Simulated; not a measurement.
# Mg on Pt(100): change of the work function, part 2 of 4

Aim: the work function of Pt(100) at several coverages of Mg (hollow site), and the dipole that each adsorbate carries.

Plane-wave DFT, PBE, built-in PAW.

So far, work function, upper face (eV): step 2 (the clean slab) 5.66.

**3. The covered slab, k-mesh 4×4×1, coverage 0.111 ML**

System of this step: Mg/Pt(100). The cell holds 37 atoms: 36 Pt and 1 Mg. Cell: a = 8.316 Å, b = 8.316 Å, c = 26.012 Å, α = 90.0°, β = 90.0°, γ = 90.0°. Vacuum lies along c.

The clean slab as it ended is repeated in the plane and the adsorbate is set on one face; the cell's size fixes the coverage, and the k-mesh shrinks with it to keep the sampling density about even. Adsorbate and upper layers relax, since the dipole depends on the height.

File input.yaml:

```yaml
crystal:
  lattice:
    - [8.3155757469, 0.0, 0.0]
    - [0.0, 8.3155757469, 0.0]
    - [0.0, 0.0, 26.0117955033]
  atoms:
    - { symbol: Pt, position: [0.1666666667, 0.1666666667, 0.3459968766] }
    - { symbol: Pt, position: [0.0, 0.0, 0.4213473075] }
    - { symbol: Pt, position: [0.1666666667, 0.1666666667, 0.4984299625] }
    - { symbol: Pt, position: [0.0, 0.0, 0.5742969139] }
    - { symbol: Pt, position: [0.1666666667, 0.5, 0.3459968766] }
    - { symbol: Pt, position: [0.0, 0.3333333333, 0.4213473075] }
    - { symbol: Pt, position: [0.1666666667, 0.5, 0.4984299625] }
    - { symbol: Pt, position: [0.0, 0.3333333333, 0.5742969139] }
    - { symbol: Pt, position: [0.1666666667, 0.8333333333, 0.3459968766] }
    - { symbol: Pt, position: [0.0, 0.6666666667, 0.4213473075] }
    - { symbol: Pt, position: [0.1666666667, 0.8333333333, 0.4984299625] }
    - { symbol: Pt, position: [0.0, 0.6666666667, 0.5742969139] }
    - { symbol: Pt, position: [0.5, 0.1666666667, 0.3459968766] }
    - { symbol: Pt, position: [0.3333333333, 0.0, 0.4213473075] }
    - { symbol: Pt, position: [0.5, 0.1666666667, 0.4984299625] }
    - { symbol: Pt, position: [0.3333333333, 0.0, 0.5742969139] }
    - { symbol: Pt, position: [0.5, 0.5, 0.3459968766] }
    - { symbol: Pt, position: [0.3333333333, 0.3333333333, 0.4213473075] }
    - { symbol: Pt, position: [0.5, 0.5, 0.4984299625] }
    - { symbol: Pt, position: [0.3333333333, 0.3333333333, 0.5742969139] }
    - { symbol: Pt, position: [0.5, 0.8333333333, 0.3459968766] }
    - { symbol: Pt, position: [0.3333333333, 0.6666666667, 0.4213473075] }
    - { symbol: Pt, position: [0.5, 0.8333333333, 0.4984299625] }
    - { symbol: Pt, position: [0.3333333333, 0.6666666667, 0.5742969139] }
    - { symbol: Pt, position: [0.8333333333, 0.1666666667, 0.3459968766] }
    - { symbol: Pt, position: [0.6666666667, 0.0, 0.4213473075] }
    - { symbol: Pt, position: [0.8333333333, 0.1666666667, 0.4984299625] }
    - { symbol: Pt, position: [0.6666666667, 0.0, 0.5742969139] }
    - { symbol: Pt, position: [0.8333333333, 0.5, 0.3459968766] }
    - { symbol: Pt, position: [0.6666666667, 0.3333333333, 0.4213473075] }
    - { symbol: Pt, position: [0.8333333333, 0.5, 0.4984299625] }
    - { symbol: Pt, position: [0.6666666667, 0.3333333333, 0.5742969139] }
    - { symbol: Pt, position: [0.8333333333, 0.8333333333, 0.3459968766] }
    - { symbol: Pt, position: [0.6666666667, 0.6666666667, 0.4213473075] }
    - { symbol: Pt, position: [0.8333333333, 0.8333333333, 0.4984299625] }
    - { symbol: Pt, position: [0.6666666667, 0.6666666667, 0.5742969139] }
    - { symbol: Mg, position: [0.1666666667, 0.1666666667, 0.6540031234] }
kpoints:
  mp_grid: { grid: [4, 4, 1] }
hamiltonian:
  xc: pbe
scf:
  occupations: { method: fermi_dirac, width: 0.1 }
  convergence: { dr2_threshold: 1.0e-08 }
efield:
  axis: 3
  dipole_correction: true
  ramp_position: 0.97
  ramp_width: 0.06
relax:
  f_tol: 0.02
  max_steps: 60
  constraints:
    - { sites: [0, 1, 4, 5, 8, 9, 12, 13, 16, 17, 20, 21, 24, 25, 28, 29, 32, 33] }
output:
  write_potential: true
  write_density: true
  volumetric_format: npy
```

Run with:

```sh
dft run input.yaml --threads 4 --pin off --max-ram 16384MiB --backend cpu --events-out ev --progress --plain --runs-dir out
```

Numbers of over 12 decimals in the logs are rounded to 6 here.

The log of the run:

```text
[...]
Crystal: 37 atoms, lattice volume = 1798.684 Å³
Basis set: ecut = 420 eV, 35079 PW (Γ), exchange–correlation on 120×120×360 points (8 copies of the dense FFT grid, shifted against one another)
Bands: 395, of which v1, the nominal top of the filled ones, is band 329 counted from 1 (328 counted from 0)
Symmetry: 8 space group operations
[...]
k-points: 6 of 16
[...]
SCF iter   1: F=—  HF=-452739.673497 eV  |F-HF|=—  |Δ(HF+E_count)|=         —  Δρ=7.90e-3  dr2=1.01e1  ethr=1.77e-3  p=0.389 e·Å  D=3.92e-2 V/Å  ΔV_dip=-1.02 eV  dr2_dipole=2.23e0  V_vac-E_F(+/−)=4.13/5.15 eV  ⟨swp⟩=7.2  Hψ=9625  notcnv=0  defer=125
[...]
SCF iter  13: F=-452739.399486 eV  HF=-452739.399486 eV  |F-HF|=1.47e-8  |Δ(HF+E_count)|=   8.95e-8  Δρ=2.57e-7  dr2=3.44e-9  ethr=1.52e-12  p=0.626 e·Å  D=6.29e-2 V/Å  ΔV_dip=-1.64 eV  dr2_dipole=3.49e-12  V_vac-E_F(+/−)=4.02/5.66 eV  ⟨swp⟩=8.5  Hψ=13794  notcnv=0
SCF 1 converged in 13 iterations: F = -452739.399486 eV  dr2 = 3.44e-9
[...]
relax step   1: F+E_penalty+E_count = -452739.39948646 eV  Δ(F+E_penalty+E_count) = +0.000e0 eV  max|allowed force component| = 1.620e0 eV/Å  Δτ_max = 0.0000 Å  (13 SCF iters, accepted)
[...]
SCF iter  11: F=-452739.700467 eV  HF=-452739.700467 eV  |F-HF|=5.77e-8  |Δ(HF+E_count)|=   2.37e-7  Δρ=4.44e-7  dr2=6.33e-9  ethr=1.52e-12  p=0.562 e·Å  D=5.65e-2 V/Å  ΔV_dip=-1.47 eV  dr2_dipole=1.68e-10  V_vac-E_F(+/−)=4.19/5.66 eV  ⟨swp⟩=8.0  Hψ=16678  notcnv=0
SCF 2 converged in 11 iterations: F = -452739.700467 eV  dr2 = 6.33e-9
relax step   2: F+E_penalty+E_count = -452739.70046684 eV  Δ(F+E_penalty+E_count) = -3.010e-1 eV  max|allowed force component| = 6.538e-1 eV/Å  Δτ_max = 0.1949 Å  (11 SCF iters, accepted)
SCF iter   1: F=—  HF=-452739.738824 eV  |F-HF|=—  |Δ(HF+E_count)|=         —  Δρ=1.75e-3  dr2=7.25e-2  ethr=8.75e-4  p=0.562 e·Å  D=5.65e-2 V/Å  ΔV_dip=-1.47 eV  dr2_dipole=5.03e-3  V_vac-E_F(+/−)=4.20/5.67 eV  ⟨swp⟩=6.8  Hψ=6519  notcnv=0  defer=43
[...]
SCF iter  12: F=-452739.736733 eV  HF=-452739.736733 eV  |F-HF|=1.53e-8  |Δ(HF+E_count)|=   3.11e-8  Δρ=2.33e-7  dr2=3.15e-9  ethr=1.52e-12  p=0.495 e·Å  D=4.98e-2 V/Å  ΔV_dip=-1.30 eV  dr2_dipole=1.17e-10  V_vac-E_F(+/−)=4.37/5.67 eV  ⟨swp⟩=9.0  Hψ=14591  notcnv=0
SCF 3 converged in 12 iterations: F = -452739.736733 eV  dr2 = 3.15e-9
[...]
relax step   3: F+E_penalty+E_count = -452739.73673278 eV  Δ(F+E_penalty+E_count) = -3.627e-2 eV  max|allowed force component| = 3.787e-1 eV/Å  Δτ_max = 0.1831 Å  (12 SCF iters, accepted)
[...]
relax step   4: F+E_penalty+E_count = -452739.74870158 eV  Δ(F+E_penalty+E_count) = -1.197e-2 eV  max|allowed force component| = 3.395e-2 eV/Å  Δτ_max = 0.0563 Å  (11 SCF iters, accepted)
SCF iter   1: F=—  HF=-452739.750411 eV  |F-HF|=—  |Δ(HF+E_count)|=         —  Δρ=2.14e-4  dr2=9.61e-4  ethr=4.37e-7  p=0.511 e·Å  D=5.14e-2 V/Å  ΔV_dip=-1.34 eV  dr2_dipole=8.56e-9  V_vac-E_F(+/−)=4.33/5.67 eV  ⟨swp⟩=5.0  Hψ=6728  notcnv=0  defer=82
[...]
SCF iter   9: F=-452739.749257 eV  HF=-452739.749257 eV  |F-HF|=1.53e-8  |Δ(HF+E_count)|=   2.77e-8  Δρ=2.02e-7  dr2=1.29e-9  ethr=1.52e-12  p=0.511 e·Å  D=5.14e-2 V/Å  ΔV_dip=-1.34 eV  dr2_dipole=1.01e-11  V_vac-E_F(+/−)=4.33/5.67 eV  ⟨swp⟩=8.2  Hψ=13789  notcnv=0
SCF 5 converged in 9 iterations: F = -452739.749257 eV  dr2 = 1.29e-9
relax step   5: F+E_penalty+E_count = -452739.74925660 eV  Δ(F+E_penalty+E_count) = -5.550e-4 eV  max|allowed force component| = 8.175e-4 eV/Å  Δτ_max = 0.0052 Å  (9 SCF iters, accepted)
NSCF: frozen V_eff on 6 k-points
the search or the solves at the SCF's close seem to have found levels that the self-consistency loop had missed (the run counts 2). By its estimate they hold under 1e-12 electrons; where the run keeps them, the occupations were computed again with them
[...]
SCF converged after 9 iterations
Free energy (F): -452739.749257 eV
[...]
Internal energy: -452737.730996 eV  (E = F + TS)
E sigma→0 (E₀):  -452738.740126 eV
Entropy (-TS):   -2.018261 eV (-54.548 meV/atom)
Fermi energy:    3.640201 eV
Dipole field:    D = 0.051445 V/Å  (p = 0.511375 e·Å, saw-weighted, corrected)
Work function:   Φ+ = 4.3270 eV   Φ− = 5.6652 eV
[...]
--- Forces (eV/Å), atoms counted from 1 ---
  atom   1  Pt    -0.00000000     0.00000000    -0.06273332
  atom   2  Pt     0.04417360     0.04417360     0.16379676
  atom   3  Pt    -0.00000000     0.00000000    -0.00043870
  atom   4  Pt     0.00027864     0.00027864    -0.00042895
  atom   5  Pt    -0.00000000     0.00828990    -0.07846773
  atom   6  Pt     0.04417360    -0.04417360     0.16379676
  atom   7  Pt    -0.00000000     0.00052905    -0.00081749
  atom   8  Pt     0.00027864    -0.00027864    -0.00042895
  atom   9  Pt    -0.00000000    -0.00828990    -0.07846773
  atom  10  Pt     0.01495172     0.00000000     0.08226377
  atom  11  Pt    -0.00000000    -0.00052905    -0.00081749
  atom  12  Pt     0.00040506     0.00000000     0.00017554
  atom  13  Pt     0.00828990     0.00000000    -0.07846773
  atom  14  Pt    -0.04417360     0.04417360     0.16379676
  atom  15  Pt     0.00052905     0.00000000    -0.00081749
  atom  16  Pt    -0.00027864     0.00027864    -0.00042895
  atom  17  Pt     0.01366119     0.01366119    -0.10807121
  atom  18  Pt    -0.04417360    -0.04417360     0.16379676
  atom  19  Pt    -0.00001344    -0.00001344     0.00018295
  atom  20  Pt    -0.00027864    -0.00027864    -0.00042895
  atom  21  Pt     0.01366119    -0.01366119    -0.10807121
  atom  22  Pt    -0.01495172     0.00000000     0.08226377
  atom  23  Pt    -0.00001344     0.00001344     0.00018295
  atom  24  Pt    -0.00040506     0.00000000     0.00017554
  atom  25  Pt    -0.00828990     0.00000000    -0.07846773
  atom  26  Pt     0.00000000     0.01495172     0.08226377
  atom  27  Pt    -0.00052905     0.00000000    -0.00081749
  atom  28  Pt     0.00000000     0.00040506     0.00017554
  atom  29  Pt    -0.01366119     0.01366119    -0.10807121
  atom  30  Pt     0.00000000    -0.01495172     0.08226377
  atom  31  Pt     0.00001344    -0.00001344     0.00018295
  atom  32  Pt     0.00000000    -0.00040506     0.00017554
  atom  33  Pt    -0.01366119    -0.01366119    -0.10807121
  atom  34  Pt    -0.00000000    -0.00000000    -0.17181987
  atom  35  Pt     0.00001344     0.00001344     0.00018295
  atom  36  Pt    -0.00000000    -0.00000000    -0.00007091
  atom  37  Mg     0.00000000    -0.00000000     0.00053629
  max |Σ_I F_I| component: 8.08e-6 eV/Å
--- Band table (eV; the first three rows and the last of 6) ---
  k-point 0: bands = [... 325 lower, 3.2478, 3.2855, 3.4670, 3.5268, 3.5658, 3.5658, 3.5747, 3.6176, ... 62 higher]
  k-point 1: bands = [... 325 lower, 3.5284, 3.5564, 3.5832, 3.5943, 3.6032, 3.6394, 3.6571, 3.6690, ... 62 higher]
  k-point 2: bands = [... 325 lower, 3.5584, 3.5654, 3.6111, 3.6203, 3.6288, 3.6429, 3.6552, 3.7381, ... 62 higher]
  k-point 5: bands = [... 325 lower, 3.6532, 3.6730, 3.6759, 3.7680, 3.7680, 3.7944, 3.8105, 4.0071, ... 62 higher]
--- Relaxed structure (5 steps of the walk, 5 accepted, 0 SCFs on fresh bases) ---
  F+E_penalty+E_count = -452739.74925660 eV   max|allowed force component| = 8.175e-4 eV/Å
  atoms:
    - { symbol: Pt, position: [0.166667, 0.166667, 0.3459968766] }
    - { symbol: Pt, position: [1.6666659794015238e-11, 1.6666659794015238e-11, 0.421347] }
    - { symbol: Pt, position: [0.166667, 0.166667, 0.499902] }
    - { symbol: Pt, position: [-0.0039375, -0.0039375, 0.576337] }
    - { symbol: Pt, position: [0.166667, 0.500000, 0.3459968766] }
    - { symbol: Pt, position: [1.6666659794015238e-11, 0.333333, 0.421347] }
    - { symbol: Pt, position: [0.166667, 0.499212, 0.498818] }
    - { symbol: Pt, position: [-0.0039375, 0.337271, 0.576337] }
    - { symbol: Pt, position: [0.166667, 0.833333, 0.3459968766] }
    - { symbol: Pt, position: [1.6666659794015238e-11, 0.666667, 0.421347] }
    - { symbol: Pt, position: [0.166667, 0.834122, 0.498818] }
    - { symbol: Pt, position: [-0.000562177, 0.666667, 0.574424] }
    - { symbol: Pt, position: [0.500000, 0.166667, 0.3459968766] }
    - { symbol: Pt, position: [0.333333, 1.6666659794015238e-11, 0.421347] }
    - { symbol: Pt, position: [0.499212, 0.166667, 0.498818] }
    - { symbol: Pt, position: [0.337271, -0.0039375, 0.576337] }
    - { symbol: Pt, position: [0.500000, 0.500000, 0.3459968766] }
    - { symbol: Pt, position: [0.333333, 0.333333, 0.421347] }
    - { symbol: Pt, position: [0.499982, 0.499982, 0.498181] }
    - { symbol: Pt, position: [0.337271, 0.337271, 0.576337] }
    - { symbol: Pt, position: [0.500000, 0.833333, 0.3459968766] }
    - { symbol: Pt, position: [0.333333, 0.666667, 0.421347] }
    - { symbol: Pt, position: [0.499982, 0.833352, 0.498181] }
    - { symbol: Pt, position: [0.333896, 0.666667, 0.574424] }
    - { symbol: Pt, position: [0.833333, 0.166667, 0.3459968766] }
    - { symbol: Pt, position: [0.666667, 1.6666659794015238e-11, 0.421347] }
    - { symbol: Pt, position: [0.834122, 0.166667, 0.498818] }
    - { symbol: Pt, position: [0.666667, -0.000562177, 0.574424] }
    - { symbol: Pt, position: [0.833333, 0.500000, 0.3459968766] }
    - { symbol: Pt, position: [0.666667, 0.333333, 0.421347] }
    - { symbol: Pt, position: [0.833352, 0.499982, 0.498181] }
    - { symbol: Pt, position: [0.666667, 0.333896, 0.574424] }
    - { symbol: Pt, position: [0.833333, 0.833333, 0.3459968766] }
    - { symbol: Pt, position: [0.666667, 0.666667, 0.421347] }
    - { symbol: Pt, position: [0.833352, 0.833352, 0.498181] }
    - { symbol: Pt, position: [0.666667, 0.666667, 0.574255] }
    - { symbol: Mg, position: [0.166667, 0.166667, 0.641493] }
```

Wall time 16 min (4 threads of Arm Neoverse V1, shared host); peak memory 12 GiB; 64 min of CPU time.

The steps of the relaxation:

```csv
step,energy less that of the first step (eV),largest force component (eV/Å)
1,0.0000,1.6202
2,-0.3010,0.6538
3,-0.3372,0.3787
4,-0.3492,0.0339
5,-0.3498,0.0008
```

The run keeps the 8 symmetry operations that it works with, so distortions that break them were not tested.

The atoms that moved most (Å):

```csv
atom,dx,dy,dz,length
Mg37,0.000,0.000,-0.325,0.325
Pt4,-0.033,-0.033,0.053,0.070
Pt16,0.033,-0.033,0.053,0.070
Pt8,-0.033,0.033,0.053,0.070
Pt20,0.033,0.033,0.053,0.070
Pt3,0.000,0.000,0.038,0.038
Pt27,0.007,0.000,0.010,0.012
Pt11,0.000,0.007,0.010,0.012
```

The relaxed structure:

```xyz
37
Lattice="8.3156 0.0000 0.0000 0.0000 8.3156 0.0000 0.0000 0.0000 26.0118" Properties=species:S:1:pos:R:3
Pt    1.3859    1.3859    9.0000
Pt    0.0000    0.0000   10.9600
Pt    1.3859    1.3859   13.0033
Pt   -0.0327   -0.0327   14.9916
Pt    1.3859    4.1578    9.0000
Pt    0.0000    2.7719   10.9600
Pt    1.3859    4.1512   12.9752
Pt   -0.0327    2.8046   14.9916
Pt    1.3859    6.9296    9.0000
Pt    0.0000    5.5437   10.9600
Pt    1.3859    6.9362   12.9752
Pt   -0.0047    5.5437   14.9418
Pt    4.1578    1.3859    9.0000
Pt    2.7719    0.0000   10.9600
Pt    4.1512    1.3859   12.9752
Pt    2.8046   -0.0327   14.9916
Pt    4.1578    4.1578    9.0000
Pt    2.7719    2.7719   10.9600
Pt    4.1576    4.1576   12.9586
Pt    2.8046    2.8046   14.9916
Pt    4.1578    6.9296    9.0000
Pt    2.7719    5.5437   10.9600
Pt    4.1576    6.9298   12.9586
Pt    2.7765    5.5437   14.9418
Pt    6.9296    1.3859    9.0000
Pt    5.5437    0.0000   10.9600
Pt    6.9362    1.3859   12.9752
Pt    5.5437   -0.0047   14.9418
Pt    6.9296    4.1578    9.0000
Pt    5.5437    2.7719   10.9600
Pt    6.9298    4.1576   12.9586
Pt    5.5437    2.7765   14.9418
Pt    6.9296    6.9296    9.0000
Pt    5.5437    5.5437   10.9600
Pt    6.9298    6.9298   12.9586
Pt    5.5437    5.5437   14.9374
Mg    1.3859    1.3859   16.6864
```

This step gave:

| Quantity | Value |
| --- | --- |
| energy at zero smearing | -452738.7401 eV |
| work function, upper face | 4.327 eV |
| work function, lower face | 5.665 eV |
| dipole along the normal | 0.5114 e·Å |
| step between the vacuum levels | -1.338 eV |

Running mean over 1.96 Å of the planar mean; the ramp of the sawtooth is left out. Table of electron's electrostatic potential energy less the Fermi level by z:

```csv
z (Å),electron's electrostatic potential energy less the Fermi level (eV)
4,5.66
5,5.66
6,5.62
7,4.96
8,-3.02
9,-11.3
10,-12.0
11,-12.1
12,-11.6
13,-12.1
14,-11.6
15,-11.2
16,-3.51
17,3.31
18,4.12
19,4.31
20,4.33
21,4.33
22,4.33
```

The relaxation took 5 steps and lowered the energy by 0.35 eV; the largest force on the free atoms ends at 8.2e-4 eV/Å.

The covered face has 4.33 eV, -1.33 eV against the clean one; the bare back face has moved by +0.01 eV, a measure of how thin the slab is.

[end of part 2 of 4]

[Logs are printed without paths, hosts, clocks, repeated set-up lines and the standing remarks that a program may print on its own settings, such as how far it seeks lower states.]

[Hosts, paths, dates, database ids (printed as entryN), source tags and the programs' standing remarks are cut or masked in the printed files.]

[Maps of the electrostatic potential energy from the program leave out the sawtooth potential of an applied field or a dipole correction, so their vacuum need not be flat; planar profiles and work functions include it.]
